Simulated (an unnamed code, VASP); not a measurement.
## MnO (Manganosite) in two plane-wave programs

One calculation is typed for both programs; each brings its own data sets and cutoff. How far apart do they land?

Main program and level: unnamed code; plane waves, with VASP 6.6.1 beside it; zone-centre phonons at PBEsol with D3(BJ), DFT+U.

## 1. The structure

The structure is cubic, space group Fm-3m (No. 225). Conventional cell: a = 4.454 Å, b = 4.454 Å, c = 4.454 Å, α = 90.00°, β = 90.00°, γ = 90.00°. Mn has 6 O at 2.23 Å nearest. Nearest to O lie 6 Mn at 2.23 Å. Farther neighbours and most contacts between anions are not listed.

## 2. The unnamed code: zone-centre phonons, PBEsol with D3(BJ), DFT+U

The unnamed code runs on its default PAW (the set named soft_2) files.

Second derivatives magnify differences that forces hide, and they need a tight electronic threshold.

input.yaml reads:

```yaml
crystal:
  lattice:
    - [0.0, 2.22694656, 2.22694656]
    - [2.22694656, 0.0, 2.22694656]
    - [2.22694656, 2.22694656, 0.0]
  atoms:
    - { symbol: Mn, position: [0.0, 0.0, 0.0], spin: 4.0 }
    - { symbol: O, position: [0.5, 0.5, 0.5] }
hamiltonian:
  xc: pbesol
  pseudopotentials: { kind: paw }
  dispersion: d3bj
  hubbard: { sites: [{ species: Mn, l: d, u_eff: 3.9 }] }
magnetization:
  spin_polarized: true
kpoints:
  mp_grid: { grid: [12, 12, 12] }
scf:
  occupations: { method: gaussian, width: 0.03 }
phonons:
  method: dfpt
  qpoints: [[0, 0, 0]]
```

Launch:

```bash
$ dft run input.yaml --threads 4 --pin off --max-ram 9216MiB --backend cpu --events-out ev --progress --plain --runs-dir out
```

Numbers of over 12 decimals in the logs are rounded to 6 here.

The log of the run:

```text
Mn: projections on atomic orbitals take those of the free atom [Ne] 3s2 3p6 3d5 4s2, of charge +0.00 (hamiltonian.pseudopotentials.projection_atoms); the dataset's partial waves leave at most 9.0e-7 of an orbital's norm unspanned inside its sphere
O: projections on atomic orbitals take those of the free atom [He] 2s2 2p4, of charge +0.00 (hamiltonian.pseudopotentials.projection_atoms); the dataset's partial waves leave at most 1.9e-8 of an orbital's norm unspanned inside its sphere
Engine: dft, aarch64-unknown-linux-gnu
Pseudopotentials: kind: paw
Pseudopotential: Mn, paw, valence charge 15, recommended cutoff 420 eV (normal), Mn.paw
Pseudopotential: O, paw, valence charge 6, recommended cutoff 420 eV (normal), O.paw
Functional definition: PBEsol
  exchange = pbesol_x
  correlation = pbesol_c
Crystal: 2 atoms, lattice volume = 22.088 Å³
Basis set: ecut = 420 eV, 411 PW (Γ), exchange–correlation on 48×48×48 points (8 copies of the dense FFT grid, shifted against one another)
Bands: 17, of which v1, the nominal top of the filled ones, is band 11 counted from 1 (10 counted from 0)
Symmetry: 48 space group operations
Space group: Fm-3m (ITA 225), of the structure as read, at distance tolerance 2.8e-5 Å
Magnetic group: BNS 225.116 (UNI 1618), of the structure as read, at distance tolerance 2.8e-5 Å
k-points: 72 of 1728
Non-local potential: Mn, projectors of the file, l = 0: 3, l = 1: 2, l = 2: 3, l = 3: 1
Non-local potential: O, projectors of the file, l = 0: 2, l = 1: 2, l = 2: 1
PAW form: soft (Blöchl's): semilocal exchange-correlation on the pseudo side does not see the compensation charge
PAW frozen core: Mn, regenerated for the run's functional, and the local potential with it (the file was generated under x = pbe(κ = 0.804, μ = 0.219515), c = pbe(β = 0.066725))
PAW frozen core: O, regenerated for the run's functional, and the local potential with it (the file was generated under x = pbe(κ = 0.804, μ = 0.219515), c = pbe(β = 0.066725))
PAW one-centre angular grid: Mn, 590 points (default); XC on 64 Gauss nodes
PAW one-centre angular grid: O, 110 points (default); XC on 64 Gauss nodes
Initial density: superposition of atomic densities (chi_scale 0.1, normalization cell, long waves kept (reshape's long-wave potential 0.00 eV rms))
Starting moments: Σ|m| = 4 μB on 1 of 2 sites
Initial wavefunctions: pseudopotential atomic-orbital guess
Functional: x = pbesol(κ = 0.804, μ = 0.123457), c = pbesol(β = 0.046)
SCF 1 converged in 12 iterations: F = -4429.188693 eV  dr2 = 2.53e-9
  greatest PAW one-centre occupation: 1.004 electrons in one spin orbital (limit 2), on the Mn atom at site 0 (counted from 0), in its partial waves of l = 1
k-points: 163 of 1728 (irreducible under 8 space group operations, time reversal used)
Initial density: read from a saved state, or passed on in memory by an earlier SCF of this step, an earlier step, the calling program or the single point that the run made first
Starting moments: Σ|m| = 4 μB on 1 of 2 sites; this step starts from the density that it was given
iter 1 solved again at ethr=1.23e-9 eV; its pass at ethr=3.10e-3 eV (dr2=2.59e-7 eV) is discarded
SCF iter   1: F=—  HF=-4429.188693 eV  |F-HF|=—  |Δ(HF+E_count)|=         —  Δρ=5.34e-6 (↑1.76e-6 ↓5.34e-6)  dr2=2.49e-9  dr2_m=2.29e-9  M=5.000 μB ∫|m|=5.000 μB  β_m=0.30  ethr=1.23e-9  ⟨swp⟩=3.0  Hψ=39679  notcnv=0
preconditioner: auto → none  [insulator: Δε(μ)=0.553 eV  Ē_g=14.352 eV  σ=0.030 eV  W_gap=0.90  n_scr=8 (ndim 8)  ℏωp=28.5 eV  f_vac=0.000  D(μ)=0.05/eV (n_scr^D=0)  ε∞_Penn≈4.9]
SCF iter   2: F=—  HF=-4429.188693 eV  |F-HF|=—  |Δ(HF+E_count)|=  1.57e-10  Δρ=2.91e-6 (↑2.44e-6 ↓2.91e-6)  dr2=1.07e-10  dr2_m=1.41e-9  M=5.000 μB ∫|m|=5.000 μB  β_m=0.43  ethr=1.19e-11  ⟨swp⟩=2.2  Hψ=7945  notcnv=0
SCF iter   3: F=—  HF=-4429.188693 eV  |F-HF|=—  |Δ(HF+E_count)|=  6.25e-10  Δρ=2.08e-6 (↑1.24e-6 ↓2.08e-6)  dr2=1.84e-10  dr2_m=5.41e-10  M=5.000 μB ∫|m|=5.000 μB  β_m=0.53  ethr=1.00e-12  ⟨swp⟩=5.2  Hψ=20909  notcnv=0
SCF iter   4: F=—  HF=-4429.188693 eV  |F-HF|=—  |Δ(HF+E_count)|=  3.09e-10  Δρ=7.55e-7 (↑7.55e-7 ↓2.49e-7)  dr2=7.28e-11  dr2_m=4.04e-11  M=5.000 μB ∫|m|=5.000 μB  β_m=0.49  ethr=1.00e-12  ⟨swp⟩=2.1  Hψ=8199  notcnv=0
SCF iter   5: F=-4429.188693 eV  HF=-4429.188693 eV  |F-HF|=0.00e0  |Δ(HF+E_count)|=  9.09e-13  Δρ=7.97e-8 (↑7.97e-8 ↓7.75e-8)  dr2=3.70e-13  dr2_m=1.06e-12  M=5.000 μB ∫|m|=5.000 μB  ethr=1.00e-12  ⟨swp⟩=3.6  Hψ=20819  notcnv=0
WARN: dispersion: an atom stands within reach of a switch of its C6 between two reference coordination numbers of its element: through that C6 alone, e_disp changes by 0.025 eV or more while the distances to its neighbours run over a stretch of 0.05 Å that contains this geometry (sites counted from 0 in the run's list of atoms or, in a supercell that it derives, in that cell's: here a list of 2) — site 0 (Mn): coordination number 5.666 (about 4.71 to 6.62 with every neighbour 0.05 Å farther or nearer), switch near 5.763 between the references 1.641 (weight 1.00) and 9.885 (weight 0.00), e_disp changing by some 0.23 eV. [rest of the remark cut]
SCF 2 converged in 5 iterations: F = -4429.188693 eV  dr2 = 3.70e-13
DFPT response loops at Γ: preconditioner auto → Kerker (q_TF=auto, 2.705 Å⁻¹) (partly filled bands, converged f_vac=0.000); β = 1.00, the filter's whole step (`scf.mixing.beta` (0.30) is not read by the response loops under this deck's `scf.mixing.preconditioner`; to damp them name `kerker` or `kerker_dos`, under which they read `scf.mixing.beta`, and type it under 1.00, their step now; both keys bind the ground state too); Broyden in place of MSR1
SCF converged after 5 iterations
Magnetization: 5.0000 μB (13.0000 up, 8.0000 down)
Absolute magnetization: 5.0000 μB (∫|ρ↑−ρ↓|, with the PAW one-centre terms)
Spin contamination: 0.0051 ħ² per cell (⟨S²⟩ above its minimum at these occupations)
Per-site moments (μB) at R_I (Å): [(4.270263, 0.918615456), (0.177843, 0.918615456)]
Free energy (F): -4429.188693 eV
Harris-Foulkes:  -4429.188693 eV  (|F-HF|=0.00e0)
Internal energy: -4429.188670 eV  (E = F + TS)
E sigma→0 (E₀):  -4429.188682 eV
Entropy (-TS):   -0.000023 eV (-0.012 meV/atom)
Fermi energy:    12.593925 eV
--- Per-component energies (eV) ---
  E_band       = -259.592859
  E_kinetic    = 472.725319
  E_local      = -2236.129836  (includes V_loc(G=0)·N_el)
  E_nonlocal   = 305.022173
  E_hartree    = 893.552650
  E_xc         = -182.530162
  E_vxc        = -234.361890  (∫ρ·V_xc dr)
  E_hubbard    = 0.520245  (on-site DFT+U / exact-exchange correction)
  E_vhub       = -9.204830  (the Hubbard potential's part of the band-sum identity)
  E_paw        = -1430.521692  (= ΣΔE_a)
  E_vpaw       = -344.751519  (= ΣTr[D̂ρ^β])
  E_aug_tail   = 0.002411  (compensation charges beyond the density's cutoff)
  E_ewald      = -2251.495370
  E_disp       = -0.539346  (pairwise vdW)
  E_core_change = 0.204938  (= ΣΔE_core)
  E_smearing   = -0.000023  (= −TS)
  E_closure    = 0.000000  (closes the sum)
  Σ components = -4429.188693   (vs F -4429.188693, Δ=0.00e0)
--- Band table (eV; the first three rows and the last of 326) ---
  k-point 0 ↑: bands = [... 7 lower, 7.8129, 8.3517, 8.3517, 9.7816, 9.7816, 9.7816, 12.5609, 26.8047, ... 2 higher]
  k-point 1 ↑: bands = [... 7 lower, 7.7792, 8.1079, 8.1079, 9.4516, 10.1448, 10.1448, 13.1200, 25.9955, ... 2 higher]
  k-point 2 ↑: bands = [... 7 lower, 7.3497, 8.1069, 8.1069, 9.1511, 10.8172, 10.8172, 14.2096, 24.4181, ... 2 higher]
  k-point 162 ↓: bands = [... 7 lower, 8.3523, 16.1470, 16.1470, 16.8798, 17.4360, 17.5334, 22.0413, 22.8790, ... 2 higher]
Occupation matrices written to <dir>
--- Phonons (Γ-DFPT): 2 representative perturbations + reference, on 163 of 1728 k-points (Σ response iterations 13) ---
  k mesh reduced under 8 symmetry operations, with k and −k counted as one. Each operation leaves every solved perturbation unchanged. A smaller set is not considered because the run has a Hubbard term
  ASR residual: 2.641e-5 → 0.000e0 eV/Å²; symmetrization residual: 2.667e-6 eV/Å²
  pairwise dispersion correction: d3bj (s6 = 1.0, s8 = 2.9491, a1 = 0.4466, a2_bohr = 6.1742), with the weights of each atom's references fixed at the reference crystal's, and the forces and stress that the weights' published response gives there kept as a pressure on the atom's counted neighbours (hamiltonian.dispersion)
  ASR residual per site (eV/Å²): 5.82e-6 2.64e-5
  Γ frequencies (cm⁻¹): 0.00 0.00 0.00 259.24 259.24 259.24
  non-analytic LO–TO correction: not included (Born effective charges unavailable; polar crystals: no LO–TO splitting at Γ)
--- Phonons (arbitrary-q DFPT): 1 explicit q-point ---
  q = [0, 0, 0] (of the zone-centre solve; hermiticity 1.74e-6, symmetrization 4.94e-13): -0.00 -0.00 -0.00 259.24 259.24 259.24
  sum rule: each row above includes the acoustic sum rule's correction from the zone centre's row sums; it moved no ω² by more than (0.67 cm⁻¹)²
```

Wall time 27 s (4 threads of Arm Neoverse N1, shared host); peak memory 0.54 GiB.

In the SCF lines HF is the Harris–Foulkes energy and dr2 the Hartree energy of the density residual, in eV; the loop may stop once dr2 is under the threshold and the program's other checks hold. Hψ counts applications of the Hamiltonian.

[end of part 1 of 2]

[Lines on the potential files, build, host, timing and source positions are cut from VASP's logs without a mark.]

[Logs are printed without paths, hosts, clocks, repeated set-up lines and the standing remarks that a program may print on its own settings, such as how far it seeks lower states.]

[Hosts, paths, dates, database ids (printed as entryN), source tags and the programs' standing remarks are cut or masked in the printed files.]
